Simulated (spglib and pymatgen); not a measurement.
# NdCuGe: one structure

Space group P-6m2 (No. 187); a = b = 4.171 Å, c = 4.159 Å, α = β = 90.00°, γ = 120.00°

| atom | site | symmetry | x | y | z |
|---|---|---|---|---|---|
| Nd | 1a | -6m2 | 0.0000 | 0.0000 | 0.0000 |
| Cu | 1d | -6m2 | 0.3333 | 0.6667 | 0.5000 |
| Ge | 1f | -6m2 | 0.6667 | 0.3333 | 0.5000 |

**Question.** List the strongest reflections for Cu Kα radiation (λ = 1.54184 Å).

**Answer.** Simulated powder pattern, Cu Kα, λ = 1.54184 Å (kinematic, ideal powder, no thermal factors, no anomalous dispersion; the 30 strongest lines at most, above 1 %, up to 2θ = 90°):

```
2θ (°)  d (Å)  I/Imax (%)         hkl
------  -----  ----------  ----------
24.64   3.612          11  (1 0 -1 0)
32.84   2.727         100  (1 0 -1 1)
43.39   2.086          41  (1 1 -2 0)
43.52   2.079          14      (0002)
50.53   1.806         1.6  (2 0 -2 0)
50.65   1.802         3.2  (1 0 -1 2)
55.46   1.657          22  (2 0 -2 1)
63.14   1.473          26  (1 1 -2 2)
68.75   1.365         1.3  (2 1 -3 0)
68.85   1.364         1.3  (2 0 -2 2)
72.92   1.297          19  (2 1 -3 1)
73.12   1.294         9.5  (1 0 -1 3)
79.62   1.204         6.6  (3 0 -3 0)
84.98   1.141         1.7  (2 1 -3 2)
89.02   1.100         5.8  (2 0 -2 3)
```

Structure: Materials Project mp-1220173, relaxed with DFT. (spglib and pymatgen; tolerance 0.01 Å.)
